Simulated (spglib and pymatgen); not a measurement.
Space group P2₁/c (No. 14); a = 5.9267 Å, b = 6.1016 Å, c = 10.3382 Å, α = γ = 90.00°, β = 124.96°

```csv
atom,site,symmetry,x,y,z
Sr,4e,1,0.7348,0.0478,0.2477
Ho,2d,-1,0.5000,0.0000,0.5000
Bi,2a,-1,0.0000,0.0000,0.0000
O,4e,1,0.1488,0.9623,0.2437
O,4e,1,0.2517,0.2872,0.0537
O,4e,1,0.3380,0.8001,0.0465
```

**Question.** Generate every atomic position in the conventional cell.

**Answer.** 20 atoms, in fractional coordinates:

| atom | x | y | z |
|---|---|---|---|
| Sr | 0.2652 | 0.5478 | 0.2523 |
| Sr | 0.2652 | 0.9522 | 0.7523 |
| Sr | 0.7348 | 0.0478 | 0.2477 |
| Sr | 0.7348 | 0.4522 | 0.7477 |
| Ho | 0.5000 | 0.0000 | 0.5000 |
| Ho | 0.5000 | 0.5000 | 0.0000 |
| Bi | 0.0000 | 0.0000 | 0.0000 |
| Bi | 0.0000 | 0.5000 | 0.5000 |
| O | 0.1488 | 0.5377 | 0.7437 |
| O | 0.1488 | 0.9623 | 0.2437 |
| O | 0.8512 | 0.0377 | 0.7563 |
| O | 0.8512 | 0.4623 | 0.2563 |
| O | 0.2517 | 0.2128 | 0.5537 |
| O | 0.2517 | 0.2872 | 0.0537 |
| O | 0.7483 | 0.7128 | 0.9463 |
| O | 0.7483 | 0.7872 | 0.4463 |
| O | 0.3380 | 0.6999 | 0.5465 |
| O | 0.3380 | 0.8001 | 0.0465 |
| O | 0.6620 | 0.1999 | 0.9535 |
| O | 0.6620 | 0.3001 | 0.4535 |

The structure is the DFT-relaxed one (GGA, GGA+U or r2SCAN) of Materials Project entry mp-1208845. (spglib and pymatgen; tolerance 0.01 Å.)
